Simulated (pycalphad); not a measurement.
An equivalent pycalphad script:

```python
from pycalphad import Database, equilibrium, calculate, variables as v
import numpy as np
db = Database('COST507.tdb')
comps = ['AL', 'LI', 'VA']
phases = ['AL2LI3', 'AL4LI9', 'ALLI', 'BCC_A2', 'FCC_A1', 'LIQUID']
eq = equilibrium(db, comps, phases, {v.X('LI'): 0.144, v.T: np.arange(1100, 349, -25), v.P: 101325, v.N: 1}, output=['HM', 'SM'])
```

Source of the numbers: pycalphad with the COST 507 light-alloy database (1999); pressure 1 atm. The database dates from 1999; later assessments differ in places, in temperatures and in the compounds included. Amounts are mole fractions of atoms. Kinetics are ignored, which matters at the lower temperatures.

Results at three of the temperatures:

```
T = 925.00 K, P = 101325 Pa, N = 1 mol of atoms
G = -42954 J/mol, H = 24233 J/mol, S = 72.63 J/(mol K)  (SER reference)
chemical potentials (J/mol): Al -38239, Li -70985
phase             fraction      x(Al)      x(Li)
LIQUID              1.0000     0.8560     0.1440
```

```
T = 875.00 K, P = 101325 Pa, N = 1 mol of atoms
G = -39663 J/mol, H = 13092 J/mol, S = 60.29 J/(mol K)  (SER reference)
chemical potentials (J/mol): Al -35714, Li -63143
phase             fraction      x(Al)      x(Li)
FCC_A1              1.0000     0.8560     0.1440
```

```
T = 500.00 K, P = 101325 Pa, N = 1 mol of atoms
G = -20574 J/mol, H = -293 J/mol, S = 40.56 J/(mol K)  (SER reference)
chemical potentials (J/mol): Al -15702, Li -49535
phase             fraction      x(Al)      x(Li)
FCC_A1              0.7377     0.9721     0.0279
ALLI                0.2623     0.5295     0.4705
```

Changes of the phase set, refined by bisection:

```
T (K)  phases above  phases below
-----  ------------  ------------
915.9        liquid  fcc + liquid
878.6  fcc + liquid           fcc
843.8           fcc    ALLI + fcc
```

Database names, with the compositions (at.%) that they take in these runs: ALLI: Al 52-54 Li 46-48. FCC_A1 is fcc.
